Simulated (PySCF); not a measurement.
Gas-phase reaction: 4 NH2 + 2 H2SiNH + SiHCl3 → 3 SiH2ClNH2 + 3 NH

Computed with PySCF (xtb for GFN2) and rigid-rotor harmonic-oscillator thermochemistry at 1 bar. † marks an energy on the PBE0/def2-TZVP geometry and frequencies; other levels use their own. 6-31G* has spherical d functions here. Open shells (unrestricted): NH2 (multiplicity 2), NH (multiplicity 3); the rest are closed-shell singlets. GFN2 has no spin-polarisation term. B3LYP is the form with VWN-RPA correlation. H2SiNH, SiH2ClNH2: computed as isolated molecules; such fragments, hydroxides, amides, oligomers or adducts are transient or little studied in the gas.

GFN2-xTB gives ΔH°(298 K) = 221 kJ.

Task: What do B3LYP/6-31G*, PBE0/def2-SVP†, ωB97X-V/def2-TZVP† give?

Result: B3LYP/6-31G*: -249 kJ; PBE0/def2-SVP†: -270 kJ; ωB97X-V/def2-TZVP†: -258 kJ. For scale, ΔH°(298 K) is 221 kJ at this level, -251 kJ at ωB97M-V/def2-TZVP†, and runs from -519 to 221 kJ over the 20 levels computed († marks an energy on the PBE0/def2-TZVP geometry).
